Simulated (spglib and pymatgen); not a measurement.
```yaml
crystal:
  lattice:
    - [6.80835, -3.28309, 0.00000]
    - [6.80835, 3.28309, 0.00000]
    - [-6.65566, 0.00000, 7.47648]
  atoms:
    - { symbol: Hf, position: [0.68400, 0.68400, 0.63510] }
    - { symbol: Hf, position: [0.31600, 0.31600, 0.36490] }
    - { symbol: Hf, position: [0.94260, 0.94260, 0.09670] }
    - { symbol: Hf, position: [0.05740, 0.05740, 0.90330] }
    - { symbol: P, position: [0.59210, 0.59210, 0.83680] }
    - { symbol: P, position: [0.40790, 0.40790, 0.16320] }
    - { symbol: P, position: [0.16990, 0.16990, 0.54340] }
    - { symbol: P, position: [0.83010, 0.83010, 0.45660] }
    - { symbol: O, position: [0.51510, 0.51510, 0.63320] }
    - { symbol: O, position: [0.48490, 0.48490, 0.36680] }
    - { symbol: O, position: [0.27350, 0.27350, 0.52550] }
    - { symbol: O, position: [0.72650, 0.72650, 0.47450] }
    - { symbol: O, position: [0.73340, 0.73340, 0.90480] }
    - { symbol: O, position: [0.26660, 0.26660, 0.09520] }
    - { symbol: O, position: [0.00550, 0.62490, 0.35710] }
    - { symbol: O, position: [0.99450, 0.37510, 0.64290] }
    - { symbol: O, position: [0.37510, 0.99450, 0.64290] }
    - { symbol: O, position: [0.62490, 0.00550, 0.35710] }
    - { symbol: O, position: [0.62050, 0.24130, 0.10290] }
    - { symbol: O, position: [0.37950, 0.75870, 0.89710] }
    - { symbol: O, position: [0.75870, 0.37950, 0.89710] }
    - { symbol: O, position: [0.24130, 0.62050, 0.10290] }
    - { symbol: O, position: [0.11460, 0.11460, 0.15690] }
    - { symbol: O, position: [0.88540, 0.88540, 0.84310] }
    - { symbol: O, position: [0.03250, 0.03250, 0.35650] }
    - { symbol: O, position: [0.96750, 0.96750, 0.64350] }
```

Q: What is the symmetry of this crystal? Give space group, standard cell and sites.

A: Monoclinic, point group 2/m, Pearson symbol mS52; the primitive cell holds 26 atoms. Sites, in one of the equivalent choices of origin:

Space group C2/m (No. 12); a = 13.6167 Å, b = 6.5662 Å, c = 10.0098 Å, α = γ = 90.00°, β = 131.68°

```csv
atom,site,symmetry,x,y,z
Hf,4i,m,0.3160,0.0000,0.3649
Hf,4i,m,0.0574,0.0000,0.9033
P,4i,m,0.4079,0.0000,0.1632
P,4i,m,0.1699,0.0000,0.5434
O,4i,m,0.4849,0.0000,0.3668
O,4i,m,0.2735,0.0000,0.5255
O,4i,m,0.2666,0.0000,0.0952
O,8j,1,0.3152,0.3097,0.3571
O,8j,1,0.4309,0.1896,0.1029
O,4i,m,0.1146,0.0000,0.1569
O,4i,m,0.0325,0.0000,0.3565
```

Structure: Materials Project mp-555344, relaxed with DFT. Analysis: spglib and pymatgen, 0.01 Å.
